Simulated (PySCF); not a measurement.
Gas-phase reaction: GeCl4 + 6 F → GeF2 + 4 ClF

Computed with PySCF and rigid-rotor harmonic-oscillator thermochemistry at 1 bar. † marks an energy on the PBE0/def2-TZVP geometry and frequencies; other levels use their own. CCSD(T) freezes the core. Open shells (unrestricted): F (multiplicity 2, electronic degeneracy 6); the rest are closed-shell singlets. Spin-orbit splitting is ignored; it lowers the true energy and changes the entropy of F. Ge: all electrons, no relativistic terms. CCSD(T) isn't extrapolated to the basis-set limit; its ΔH°(298 K) is -486.6 kJ in def2-SVP and -627.4 kJ in def2-TZVPP. The harmonic model lacks anharmonicity and excited electronic states, which grow with temperature; levels with a mode under 35 cm⁻¹ are left out.

```tsv
level	ΔE electronic, kJ	ΔH°(298 K), kJ	ΔS°(298 K), J/K	ΔG°(1400 K), kJ
BLYP/def2-TZVP†	-906	-903	-170	-625
CCSD(T)/def2-TZVPP†	-631	-627	-170	-350
PBE/def2-SVP	-845	-843	-170	-568
PBE0/def2-QZVP†	-691	-687	-170	-410
ωB97X-V/def2-TZVP†	-705	-702	-170	-424
```
ΔH° is lowest at BLYP/def2-TZVP† and highest at CCSD(T)/def2-TZVPP†. No reference value is set beside these.
